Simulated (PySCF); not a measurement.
Gas-phase reaction: 3 SiF4 + 2 Si2H6 → 2 SiHF + 5 SiH2F2

Energies from PySCF, thermal terms from the rigid-rotor harmonic-oscillator model, ideal gas at 1 bar. † marks an energy on the PBE0/def2-TZVP geometry and frequencies. MP2 and CCSD(T) freeze the core. All species are closed-shell singlets. B3LYP is the form with VWN-RPA correlation. SiHF: computed as isolated molecules; such fragments, hydroxides, amides, oligomers or adducts are transient or little studied in the gas. MP2 isn't extrapolated to the basis-set limit; its ΔH°(298 K) is 497.3 kJ in def2-SVP and 510.7 kJ in def2-TZVPP. CCSD(T) isn't extrapolated to the basis-set limit; its ΔH°(298 K) is 471.7 kJ in def2-SVP and 502.0 kJ in def2-TZVPP. The harmonic model lacks anharmonicity and excited electronic states, which grow with temperature; levels with a mode under 35 cm⁻¹ are left out. Internal rotation in Si2H6 is treated as a harmonic vibration of one conformer, which makes the entropy rough.

ΔH° and ΔS° at 298 K: B3LYP/def2-TZVP† 447 kJ, 391 J/K; BLYP/def2-TZVP† 402 kJ, 391 J/K; CCSD(T)/def2-SVP† 472 kJ, 391 J/K; M06-2X/def2-TZVP† 497 kJ, 391 J/K; MP2/def2-TZVPP† 511 kJ, 391 J/K; PBE0/def2-QZVP† 526 kJ, 391 J/K.

**Question.** With the heat capacities included, give log10 K (1 bar) at 500, 800, 1800, 2000, 2500 K from B3LYP/def2-TZVP†, BLYP/def2-TZVP†, CCSD(T)/def2-SVP†, M06-2X/def2-TZVP†, MP2/def2-TZVPP†, PBE0/def2-QZVP†.

**Answer.** 
| T (K) | B3LYP/def2-TZVP† | BLYP/def2-TZVP† | CCSD(T)/def2-SVP† | M06-2X/def2-TZVP† | MP2/def2-TZVPP† | PBE0/def2-QZVP† |
|---|---|---|---|---|---|---|
| 500 | -26.4 | -21.8 | -29.1 | -31.7 | -33.1 | -34.7 |
| 800 | -9.4 | -6.5 | -11.0 | -12.7 | -13.6 | -14.6 |
| 1800 | 5.7 | 7.0 | 5.0 | 4.3 | 3.9 | 3.4 |
| 2000 | 6.9 | 8.0 | 6.2 | 5.5 | 5.2 | 4.8 |
| 2500 | 8.8 | 9.8 | 8.3 | 7.8 | 7.5 | 7.2 |
